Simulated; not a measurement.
Consider interstitial Li in Mg2B2O5 (P-1), charge state +1. These are PBE, PAW (plane waves to 420 eV) values and carry that method's errors.

Cell of 108 host sites held at the relaxed PBE lattice; the Γ point alone; Fermi-Dirac width 0.01 eV, spin-restricted; finite-size errors left in. No zero-point or tunnelling terms. The charge state is imposed; whether it is stable for some Fermi level was not computed. Sites that were not tried may lie lower.

Image 2 of the converged band (a direct jump of one Li atom), 0.15 eV above the start, with the true forces in eV/Å:

```xyz
109
Lattice="9.490 0.023 -0.043 -0.431 12.422 -0.043 -0.074 -2.328 9.017" Properties=species:S:1:pos:R:3:forces:R:3 pbc="T T T"
Mg     0.606    -0.662     7.727    0.0041    0.0009   -0.0019
Mg     0.403     5.535     7.700    0.0033   -0.0001   -0.0040
Mg     3.752    -0.466     7.565    0.0213   -0.0037   -0.0262
Mg     3.569     5.521     7.691    0.0073    0.0011    0.0046
Mg     6.958    -0.642     7.657   -0.0076   -0.0148    0.0091
Mg     6.734     5.549     7.672    0.0041    0.0007   -0.0026
Mg     2.243     4.579     1.256   -0.0029    0.0010   -0.0007
Mg     2.006    10.726     1.288   -0.0068   -0.0265    0.0072
Mg     5.411     4.604     1.237   -0.0068    0.0014   -0.0058
Mg     5.267    10.607     1.308    0.0179    0.0062   -0.0342
Mg     8.574     4.589     1.230   -0.0043    0.0007    0.0022
Mg     8.377    10.787     1.197    0.0010    0.0018   -0.0011
Mg     2.186     0.941     5.372   -0.0015   -0.0019    0.0003
Mg     1.954     7.109     5.386    0.0068    0.0027    0.0032
Mg     5.380     0.951     5.359    0.0061    0.0000   -0.0009
Mg     5.142     7.113     5.371    0.0031   -0.0016   -0.0003
Mg     8.525     0.935     5.372    0.0020   -0.0006    0.0045
Mg     8.303     7.126     5.373    0.0032   -0.0016   -0.0002
Mg     0.671     2.998     3.559   -0.0043    0.0023    0.0023
Mg     0.451     9.185     3.565   -0.0022   -0.0010    0.0029
Mg     3.840     3.012     3.559   -0.0010    0.0008    0.0016
Mg     3.608     9.173     3.567    0.0047    0.0011   -0.0004
Mg     7.026     3.016     3.543   -0.0031   -0.0005   -0.0029
Mg     6.790     9.185     3.555    0.0001    0.0038    0.0004
B      2.495     1.671     1.241    0.0005    0.0176    0.0060
B      2.234     7.861     1.268   -0.0009   -0.0053    0.0005
B      5.620     1.698     1.271   -0.0038   -0.0297   -0.0118
B      5.398     7.823     1.267    0.0034    0.0046    0.0040
B      8.766     1.659     1.253    0.0063    0.0042    0.0048
B      8.559     7.888     1.235    0.0038   -0.0022    0.0027
B      0.421     2.236     7.694   -0.0002    0.0031   -0.0037
B      0.215     8.466     7.677    0.0025   -0.0034   -0.0073
B      3.580     2.306     7.659    0.0001   -0.0018   -0.0052
B      3.374     8.420     7.658   -0.0038    0.0374    0.0100
B      6.743     2.256     7.663    0.0001   -0.0016   -0.0020
B      6.500     8.466     7.671    0.0166    0.0076   -0.0213
B      2.382     3.934     5.993   -0.0016    0.0041   -0.0023
B      2.218    10.133     6.012    0.0079   -0.0038    0.0051
B      5.575     3.926     5.990    0.0014   -0.0070   -0.0038
B      5.319    10.139     5.996    0.0071    0.0060   -0.0144
B      8.732     3.926     5.984    0.0038    0.0009    0.0040
B      8.521    10.143     5.963    0.0054   -0.0023   -0.0014
B      0.459    -0.018     2.966    0.0007    0.0023   -0.0031
B      0.245     6.197     2.947   -0.0012   -0.0041    0.0016
B      3.674    -0.019     2.932    0.0130   -0.0129    0.0235
B      3.404     6.194     2.939    0.0003    0.0036    0.0003
B      6.762    -0.012     2.924    0.0075    0.0119    0.0137
B      6.595     6.192     2.935    0.0016    0.0022    0.0051
O      0.656     4.902     2.835    0.0053    0.0002    0.0003
O      0.462    11.114     2.815    0.0069    0.0000    0.0005
O      3.812     4.900     2.819    0.0030   -0.0057   -0.0032
O      3.598    11.092     2.797   -0.0140    0.0076   -0.0067
O      7.010     4.905     2.830    0.0094    0.0021   -0.0004
O      6.706    11.105     2.788    0.0008   -0.0048   -0.0070
O      2.282    -0.981     6.140    0.0099    0.0024   -0.0009
O      1.966     5.221     6.099   -0.0066   -0.0014   -0.0036
O      5.372    -0.971     6.129    0.0052   -0.0096   -0.0045
O      5.164     5.219     6.108   -0.0020   -0.0013    0.0001
O      8.531    -0.986     6.111    0.0114    0.0040   -0.0029
O      8.323     5.220     6.094   -0.0023    0.0003   -0.0011
O      0.644     0.853     4.002    0.0024    0.0003    0.0019
O      0.416     7.064     3.994    0.0002   -0.0012    0.0007
O      3.813     0.855     3.968   -0.0013    0.0026   -0.0089
O      3.574     7.053     3.991    0.0028   -0.0033   -0.0008
O      6.966     0.866     3.949    0.0019   -0.0074    0.0057
O      6.750     7.067     3.977   -0.0001    0.0010   -0.0066
O      2.229     3.060     4.950    0.0024    0.0013    0.0000
O      2.017     9.255     4.987   -0.0001   -0.0031   -0.0031
O      5.407     3.068     4.935    0.0023   -0.0010   -0.0040
O      5.160     9.268     4.956   -0.0015    0.0005   -0.0027
O      8.562     3.058     4.938    0.0001   -0.0007    0.0006
O      8.336     9.271     4.927   -0.0009    0.0013   -0.0010
O      3.054     0.418     1.692    0.0209    0.0096   -0.0261
O      2.701     6.611     1.760    0.0063   -0.0003   -0.0016
O      6.026     0.410     1.746    0.0064    0.0032    0.0107
O      5.881     6.586     1.750   -0.0088    0.0014   -0.0035
O      9.212     0.401     1.762    0.0056   -0.0008   -0.0014
O      9.019     6.636     1.734    0.0003    0.0043   -0.0007
O     -0.041     3.487     7.197    0.0005   -0.0055    0.0011
O     -0.228     9.724     7.166    0.0038    0.0009    0.0006
O      3.089     3.541     7.181    0.0028    0.0072    0.0055
O      2.950     9.709     7.199   -0.0146   -0.0178   -0.0049
O      6.278     3.506     7.167   -0.0006   -0.0030   -0.0002
O      5.988     9.719     7.199    0.0517    0.0002   -0.0194
O      0.688     4.470     0.010    0.0012   -0.0027    0.0020
O      0.501    10.727    -0.007    0.0060    0.0038    0.0058
O      3.852     4.496    -0.031    0.0016   -0.0029   -0.0009
O      3.694    10.702    -0.009   -0.0024    0.0030   -0.0007
O      7.008     4.482    -0.022    0.0011    0.0004    0.0029
O      6.789    10.710    -0.014    0.0163    0.0042   -0.0135
O      2.226    -0.590     8.923    0.0217   -0.0092   -0.0134
O      1.969     5.643     8.954   -0.0021    0.0004   -0.0001
O      5.266    -0.612     8.945   -0.0062   -0.0284    0.0019
O      5.126     5.626     8.956   -0.0005    0.0022   -0.0061
O      8.485    -0.600     8.937    0.0021   -0.0015   -0.0027
O      8.291     5.650     8.920   -0.0009   -0.0017   -0.0013
O      2.279     2.675     2.140    0.0015   -0.0063   -0.0073
O      2.047     8.889     2.168    0.0006   -0.0125    0.0057
O      5.467     2.736     2.127    0.0073    0.0024   -0.0015
O      5.205     8.833     2.187    0.0039    0.0126   -0.0096
O      8.605     2.706     2.125    0.0042   -0.0021   -0.0008
O      8.374     8.930     2.120    0.0044    0.0005   -0.0024
O      0.611     1.196     6.808    0.0040    0.0014    0.0019
O      0.374     7.417     6.806   -0.0039    0.0031    0.0030
O      3.780     1.308     6.729    0.0032    0.0021   -0.0025
O      3.524     7.389     6.795    0.0111   -0.0082   -0.0067
O      6.928     1.221     6.772   -0.0015   -0.0067    0.0033
O      6.693     7.441     6.781   -0.0039   -0.0049   -0.0036
Li     4.446     0.077     0.128   -0.2932    0.0634    0.1723
```
